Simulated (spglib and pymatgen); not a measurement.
Space group P6₃ (No. 173); a = b = 7.493 Å, c = 6.142 Å, α = β = 90.00°, γ = 120.00°

| atom | site | symmetry | x | y | z |
|---|---|---|---|---|---|
| Fe | 2a | 3.. | 0.0000 | 0.0000 | 0.0106 |
| H | 2b | 3.. | 0.3333 | 0.6667 | 0.0693 |
| H | 6c | 1 | 0.2004 | 0.6661 | 0.2891 |
| Br | 6c | 1 | 0.3242 | 0.2035 | 0.2627 |
| N | 2b | 3.. | 0.3333 | 0.6667 | 0.2380 |

The cell is strained by +3 % along [100]; perpendicular directions and fractional coordinates are kept.

Q: What space group results, and how do the sites split?

A: Monoclinic, point group 2 (order 2, from 6), Pearson symbol mP18. Geometry alone; nothing is said of energy. Sites in one of the equivalent settings:

Space group P2₁ (No. 4); a = 7.5501 Å, b = 6.1419 Å, c = 7.5501 Å, α = 90.00°, β = 118.52°, γ = 90.00°

```csv
atom,site,symmetry,x,y,z
Fe,2a,1,0.0000,0.4894,0.0000
H,2a,1,0.6667,0.4307,0.3333
H,2a,1,0.6661,0.2109,0.4657
H,2a,1,0.7996,0.2109,0.3339
H,2a,1,0.5343,0.2109,0.2004
Br,2a,1,0.2035,0.2373,0.8793
Br,2a,1,0.3242,0.7373,0.2035
Br,2a,1,0.1207,0.2373,0.3242
N,2a,1,0.6667,0.2620,0.3333
```

Coordinates from mp-865922 of the Materials Project (computed, not measured). Worked out with spglib and pymatgen to 0.01 Å.
